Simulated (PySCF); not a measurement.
Gas-phase reaction: 6 F + NH3 ⇌ 3 HF + NF3

Method: PySCF energies plus ideal-gas RRHO corrections (1 bar). The comparison is the NASA 1993 polynomial table, which mixes measured and estimated data. After a fit of one offset per element over all species, the range-separated, M06-2X, PBE0/def2-QZVP and CCSD(T)/def2-TZVPP enthalpies, where run, lie to one side of the table for NF3 (-20 kJ/mol): a fault of the table's entry, another state or a shared error of the levels is possible; this was not checked at source. † marks an energy on the PBE0/def2-TZVP geometry and frequencies. MP2 freezes the core. Open shells (unrestricted): F (multiplicity 2); the rest are closed-shell singlets. Spin-orbit splitting is ignored; it lowers the true energy and changes the entropy of F. B3LYP is the form with VWN-RPA correlation. MP2 isn't extrapolated to the basis-set limit.

B3LYP/def2-TZVP† gives ΔH°(298 K) = -1333.0 kJ.

Task: What does MP2/def2-TZVPP† give, and where does the table lie?

Result: MP2/def2-TZVPP†: -1445.5 kJ. Table: -1379.8 kJ.
